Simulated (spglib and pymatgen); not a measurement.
An unreduced description of a crystal follows.

```cif
data_Ca2MgPd2
_chemical_formula_sum 'Ca2 Mg1 Pd2'
_space_group_name_H-M_alt 'P 1'
_space_group_IT_number 1
_cell_length_a 7.31250
_cell_length_b 5.76294
_cell_length_c 5.76293
_cell_angle_alpha 61.593
_cell_angle_beta 78.936
_cell_angle_gamma 129.379
loop_
_space_group_symop_operation_xyz
  'x, y, z'
loop_
_atom_site_label
_atom_site_type_symbol
_atom_site_fract_x
_atom_site_fract_y
_atom_site_fract_z
_atom_site_occupancy
Ca1 Ca 0.01266 0.73017 0.63936 1
Ca2 Ca 0.61410 0.93305 0.63936 1
Mg1 Mg 0.81338 0.83161 0.13936 1
Pd1 Pd 0.31338 0.06682 0.90415 1
Pd2 Pd 0.31338 0.59640 0.37457 1
```

Question: Reduce this cell to its standard setting and name the space group.

Answer: Orthorhombic, point group mmm, Pearson symbol oI10; the primitive cell holds 5 atoms. Sites, in one of the equivalent choices of origin:

Space group Immm (No. 71); a = 4.3185 Å, b = 5.9012 Å, c = 8.9092 Å, α = β = γ = 90.00°

```json
[
 {"atom": "Ca", "site": "4j", "symmetry": "mm2", "x": "0.0000", "y": "0.5000", "z": "0.1993"},
 {"atom": "Mg", "site": "2a", "symmetry": "mmm", "x": "0.0000", "y": "0.0000", "z": "0.0000"},
 {"atom": "Pd", "site": "4h", "symmetry": "m2m", "x": "0.0000", "y": "0.2352", "z": "0.5000"}
]
```

Structure: Materials Project mp-1068035, relaxed with DFT. Analysis: spglib and pymatgen, 0.01 Å.
